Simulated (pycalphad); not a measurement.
CALPHAD calculation (pycalphad, COST 507 light-alloy database (1999)), 1 atm. These are 1990s assessments: newer ones move some temperatures and phases. Diffusion is slow at the low end, where real alloys seldom reach equilibrium.

Molar enthalpy of Mg-67.88Cu (wt.%) in equilibrium (SER reference):

```
T (°C)  H (kJ/mol)              phases
------  ----------  ------------------
777          22.87              liquid
737          21.60              liquid
697          20.32              liquid
657          19.05              liquid
637          18.42              liquid
617          17.80              liquid
577          15.29  liquid + LAVES_C15
537           4.05   CUMG2 + LAVES_C15
517           3.43   CUMG2 + LAVES_C15
497           2.81   CUMG2 + LAVES_C15
457           1.61   CUMG2 + LAVES_C15
417           0.43   CUMG2 + LAVES_C15
377          -0.73   CUMG2 + LAVES_C15
337          -1.86   CUMG2 + LAVES_C15
297          -2.97   CUMG2 + LAVES_C15
257          -4.06   CUMG2 + LAVES_C15
217          -5.13   CUMG2 + LAVES_C15
177          -6.19   CUMG2 + LAVES_C15
137          -7.22   CUMG2 + LAVES_C15
97           -8.23   CUMG2 + LAVES_C15
```

Cooling from 617 °C to 537 °C, across the freezing range, releases 13.7 kJ/mol, or 329 J/g. The slope is 31 J/(mol K) in the liquid and 31 J/(mol K) just below the solidus, where it includes any heat of precipitation. Liquidus 616 °C, solidus 552 °C. Changes were sought between steps of 20 K, so a narrower field can be missed.

Database names, with the compositions (at.%) that they take in these runs: LAVES_C15: Cu 64-67 Mg 33-36; CUMG2: Mg 67 Cu 33.
